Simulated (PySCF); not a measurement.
Gas-phase reaction: C2F4 + 2 C2H5 → 2 CH2CF2 + 2 CH3

Computed with PySCF and rigid-rotor harmonic-oscillator thermochemistry at 1 bar. S°(298 K) at PBE0/def2-TZVP differs from the NASA 1993 table for C2H5 (+9 J/mol/K); whether the harmonic model or the table's entry is off was not settled. † marks an energy on the PBE0/def2-TZVP geometry and frequencies. CCSD(T) freezes the core. Open shells (unrestricted): C2H5 (multiplicity 2), CH3 (multiplicity 2); the rest are closed-shell singlets. B3LYP is the form with VWN-RPA correlation. CCSD(T) isn't extrapolated to the basis-set limit; its ΔH°(298 K) is 30.2 kJ in def2-SVP and 19.8 kJ in def2-TZVPP. The harmonic model lacks anharmonicity and excited electronic states, which grow with temperature; levels with a mode under 35 cm⁻¹ are left out. Internal rotation in C2H5 is treated as a harmonic vibration of one conformer, which makes the entropy rough.

ΔH° and ΔS° at 298 K: B3LYP/def2-TZVP† 19 kJ, 107 J/K; BLYP/def2-TZVP† 10 kJ, 107 J/K; CCSD(T)/def2-TZVPP† 20 kJ, 107 J/K.

**Question.** With the heat capacities included, give log10 K (1 bar) at 600, 1200, 1400, 1800, 2500 K from B3LYP/def2-TZVP†, BLYP/def2-TZVP†, CCSD(T)/def2-TZVPP†.

**Answer.** 
```
T (K)  B3LYP/def2-TZVP†  BLYP/def2-TZVP†  CCSD(T)/def2-TZVPP†
-----  ----------------  ---------------  -------------------
600                 4.0              4.8                  3.9
1200                4.8              5.2                  4.8
1400                4.9              5.2                  4.9
1800                5.0              5.2                  4.9
2500                5.0              5.1                  4.9
```
